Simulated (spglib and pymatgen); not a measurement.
Simulated powder pattern, Cu Kα, λ = 1.54184 Å (kinematic, ideal powder, no thermal factors, no anomalous dispersion; the 14 strongest lines at most, above 1 %, up to 2θ = 90°):

```
2θ (°)  I/Imax (%)
------  ----------
13.75           33
14.80           22
26.21           31
26.87           34
28.66           13
28.88          100
29.18           33
29.57           63
32.37           45
35.46           17
36.15           34
37.60           18
40.23           31
48.08           21
```

Problem. Pick the candidate that matches the pattern.
A) AgPO3, P2₁/c (No. 14), a = 7.3170 Å, b = 5.9775 Å, c = 13.5993 Å, α = γ = 90.00°, β = 118.33°
B) Ag3P3O10, C2/m (No. 12), a = 11.5906 Å, b = 10.7260 Å, c = 9.2370 Å, α = γ = 90.00°, β = 125.51°
C) Ti6P2O, C2/m (No. 12), a = 9.8403 Å, b = 3.2826 Å, c = 7.6955 Å, α = γ = 90.00°, β = 91.22°
D) CaAgO2, Cmmm (No. 65), a = 6.7255 Å, b = 9.5496 Å, c = 3.3027 Å, α = β = γ = 90.00°

Solution. A, AgPO3, P2₁/c (No. 14), a = 7.3170 Å, b = 5.9775 Å, c = 13.5993 Å, α = γ = 90.00°, β = 118.33°

Other candidates: Ti6P2O, DFT-relaxed, Materials Project mp-1217052; Ag3P3O10, DFT-relaxed, Materials Project mp-1199654; CaAgO2, DFT-relaxed, Materials Project mp-997005.

Structure: Materials Project mp-18702, relaxed with DFT. Analysis: spglib and pymatgen, 0.01 Å.
